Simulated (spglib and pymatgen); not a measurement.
## CsCrCuF6 in Imma

```cif
data_Cr4Cs4Cu4F24
_chemical_formula_sum 'Cs4 Cr4 Cu4 F24'
_space_group_name_H-M_alt 'Imma'
_space_group_IT_number 74
_space_group_name_Hall '-I 2b 2'
_cell_length_a 7.31165
_cell_length_b 7.43080
_cell_length_c 10.63547
_cell_angle_alpha 90.000
_cell_angle_beta 90.000
_cell_angle_gamma 90.000
loop_
_atom_site_label
_atom_site_type_symbol
_atom_site_symmetry_multiplicity
_atom_site_Wyckoff_symbol
_atom_site_fract_x
_atom_site_fract_y
_atom_site_fract_z
_atom_site_occupancy
Cs1 Cs 4 e 0.00000 0.75000 0.12197 1
Cr1 Cr 4 b 0.00000 0.00000 0.50000 1
Cu1 Cu 4 c 0.25000 0.25000 0.25000 1
F1 F 4 e 0.00000 0.25000 0.56230 1
F2 F 4 e 0.00000 0.25000 0.18269 1
F3 F 16 j 0.30841 0.04841 0.12132 1
```

Question: Decompose the zone-centre vibrations into irreducible representations and say which are IR or Raman active.

Answer: Point group mmm, 18 atoms in the primitive cell, 54 modes. Γ = 6Ag + 3B1g + 6B2g + 6B3g + 5Au + 10B1u + 9B2u + 9B3u. Acoustic: B1u + B2u + B3u. IR active: 9B1u + 8B2u + 8B3u. Raman active: 6Ag + 3B1g + 6B2g + 6B3g. Silent: 5Au. (Labels as in phonopy's character tables, standard setting.)

Structure: Materials Project mp-1228892, relaxed with DFT. (spglib and pymatgen; tolerance 0.01 Å.)
